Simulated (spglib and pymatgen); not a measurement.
## Cs$_{2}$LiErCl$_{6}$: a form to analyse

A powder of Cs₂LiErCl₆ is cubic.

Simulated powder pattern, Ag Kα, λ = 0.560885 Å (kinematic, ideal powder, no thermal factors, no anomalous dispersion; the 18 strongest lines at most, above 1 %, up to 2θ = 30°):

| 2θ (°) | I/Imax (%) |
|---|---|
| 5.26 | 42 |
| 8.59 | 100 |
| 10.08 | 28 |
| 10.53 | 31 |
| 12.16 | 71 |
| 13.26 | 14 |
| 14.91 | 52 |
| 15.82 | 13 |
| 17.23 | 53 |
| 18.03 | 13 |
| 19.29 | 26 |
| 20.24 | 13 |
| 21.15 | 19 |
| 22.86 | 32 |
| 23.48 | 8.6 |
| 24.47 | 9.3 |
| 25.98 | 16 |
| 27.41 | 26 |

Task: Index the lines and give the lattice centring and cell parameters.

Result: With 1/d² = (h² + k² + l²)/a², the values of sin²θ stand in the ratios 3 : 8 : 11 : 12 : 16 : 19 : 24 : 27 : 32 : 35 : 40 : 44 : 48 : 56 : 59 : 64 : 72 : 80. Centring F, a = 10.588 Å, b = 10.588 Å, c = 10.588 Å, α = 90.00°, β = 90.00°, γ = 90.00°. Lines: 5.26° (111), 8.59° (220), 10.08° (311), 10.53° (222), 12.16° (400), 13.26° (331), 14.91° (422), 15.82° (511)+(333), 17.23° (440), 18.03° (531), 19.29° (620), 20.24° (622), 21.15° (444), 22.86° (642), 23.48° (731)+(553), 24.47° (800), 25.98° (822)+(660), 27.41° (840). The structure behind the pattern has space group Fm-3m (No. 225); the lines alone need not fix it.

Coordinates from mp-1111446 of the Materials Project (computed, not measured). Worked out with spglib and pymatgen to 0.01 Å.
